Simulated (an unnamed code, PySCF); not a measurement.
Energy difference 4 R1 + 10 R2 + R3 → 4 P1, each structure at its B3LYP-D3(BJ)/def2-TZVP stationary point, reached from a drawn start (curvature not checked).
R1, NbO2 (SMILES [O]=[Nb]=[O]) (charge 0, multiplicity 2):
```xyz
3

Nb     0.00463     0.00597    -0.69391
O      1.35828    -0.00638     0.35595
O     -1.36291     0.00041     0.33796
```
P1, H5NbO5 (SMILES [OH][Nb]([OH])([OH])([OH])[OH]) (charge 0, multiplicity 1):
```xyz
11

Nb    -0.17591     0.03366     0.08496
O     -0.05312     0.14143     1.97398
H      0.35754     0.13579     2.83806
O      0.05929    -0.13236    -1.82739
H      0.89300    -0.29603    -2.27634
O      1.75680    -0.27942     0.03324
H      2.22119    -0.29759     0.87500
O     -0.92692     1.78400    -0.10910
H     -1.02436     2.17255    -0.98471
O     -1.43793    -1.40582     0.10557
H     -1.66969    -1.85612    -0.71337
```
R2, H2O (SMILES O) (charge 0, multiplicity 1):
```xyz
3

O      0.0000     0.0000     0.3896
H      0.0000     0.7650    -0.1949
H      0.0000    -0.7650    -0.1949
```
R3, O2 (SMILES O=O) (charge 0, multiplicity 3):
```
atom   x (Å)   y (Å)    z (Å)
----  ------  ------  -------
O     0.0000  0.0000   0.6022
O     0.0000  0.0000  -0.6022
```

P less R. No zero-point or thermal terms; singlets are restricted closed shells; open shells are unrestricted; no spin–orbit coupling. The spin states of the d-block species are the ones drawn and need not be the lowest.

Correlated levels freeze the cores.

Programs: unnamed code (Gaussian orbitals); PySCF for the D3/D4 terms. No computed number here is a measurement. Elements past Kr take the def2 small-core potentials, without spin–orbit coupling.

Total energies in hartree:

| structure | PBE/def2-TZVPP | B3LYP-D3(BJ)/def2-TZVPP | CCSD(T)/def2-TZVPP |
|---|---|---|---|
| R1 | -207.433797 | -207.563666 | -206.855112 |
| P1 | -436.181324 | -436.579553 | -435.468231 |
| R2 | -76.380147 | -76.467236 | -76.336963 |
| R3 | -150.248611 | -150.390215 | -150.134793 |

Work out the reaction energy at each level in eV (1 hartree = 27.21139 eV), and say how far PBE/def2-TZVPP lies from CCSD(T)/def2-TZVPP.


- PBE/def2-TZVPP: 4 × (-436.181324) − (-150.248611) − 4 × (-207.433797) − 10 × (-76.380147) = -0.940027 hartree = -25.579 eV
- B3LYP-D3(BJ)/def2-TZVPP: 4 × (-436.579553) − (-150.390215) − 4 × (-207.563666) − 10 × (-76.467236) = -1.000973 hartree = -27.238 eV
- CCSD(T)/def2-TZVPP: 4 × (-435.468231) − (-150.134793) − 4 × (-206.855112) − 10 × (-76.336963) = -0.948053 hartree = -25.798 eV
PBE/def2-TZVPP less CCSD(T)/def2-TZVPP: 0.219 eV. CCSD(T)/def2-TZVPP is the level counted from, the highest shown, and no exact or measured value.

The unnamed code is a first-principles code.
